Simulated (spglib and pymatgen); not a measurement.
Space group Pnma (No. 62); a = 6.890 Å, b = 4.082 Å, c = 7.990 Å, α = β = γ = 90.00°

```json
[
 {"atom": "Y", "site": "4c", "symmetry": ".m.", "x": "0.0328", "y": "0.2500", "z": "0.6852"},
 {"atom": "Zn", "site": "4c", "symmetry": ".m.", "x": "0.1426", "y": "0.2500", "z": "0.0648"},
 {"atom": "Rh", "site": "4c", "symmetry": ".m.", "x": "0.2614", "y": "0.2500", "z": "0.3792"}
]
```

All Zn atoms are moved by 0.15 Å along [010], the rest is kept.

Task: Which space group has the crystal after this change?

Result: Orthorhombic, point group mm2 (order 4, from 8), Pearson symbol oP12. Geometry alone; nothing is said of energy. Sites in one of the equivalent settings:

Space group Pna2₁ (No. 33); a = 6.890 Å, b = 7.990 Å, c = 4.082 Å, α = β = γ = 90.00°

```
atom  site  symmetry       x       y       z
----  ----  --------  ------  ------  ------
Y       4a         1  0.0328  0.6852  0.2500
Zn      4a         1  0.1426  0.0648  0.2133
Rh      4a         1  0.2614  0.3792  0.2500
```

Coordinates from mp-1207608 of the Materials Project (computed, not measured). Worked out with spglib and pymatgen to 0.01 Å.
